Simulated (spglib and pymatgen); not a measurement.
YbMgPd in Pnma

```cif
data_Mg4Pd4Yb4
_chemical_formula_sum 'Yb4 Mg4 Pd4'
_space_group_name_H-M_alt 'Pnma'
_space_group_IT_number 62
_space_group_name_Hall '-P 2ac 2n'
_cell_length_a 7.38987
_cell_length_b 4.18774
_cell_length_c 8.56905
_cell_angle_alpha 90.000
_cell_angle_beta 90.000
_cell_angle_gamma 90.000
loop_
_atom_site_label
_atom_site_type_symbol
_atom_site_symmetry_multiplicity
_atom_site_Wyckoff_symbol
_atom_site_fract_x
_atom_site_fract_y
_atom_site_fract_z
_atom_site_occupancy
Yb1 Yb 4 c 0.03297 0.25000 0.67482 1
Mg1 Mg 4 c 0.13721 0.25000 0.06098 1
Pd1 Pd 4 c 0.26521 0.25000 0.37080 1
```

Q: Decompose the zone-centre vibrations into irreducible representations and say which are IR or Raman active.

A: Point group mmm, 12 atoms in the primitive cell, 36 modes. Γ = 6Ag + 3B1g + 6B2g + 3B3g + 3Au + 6B1u + 3B2u + 6B3u. Acoustic: B1u + B2u + B3u. IR active: 5B1u + 2B2u + 5B3u. Raman active: 6Ag + 3B1g + 6B2g + 3B3g. Silent: 3Au. (Labels as in phonopy's character tables, standard setting.)

Structure: Materials Project mp-11098, relaxed with DFT. (spglib and pymatgen; tolerance 0.01 Å.)
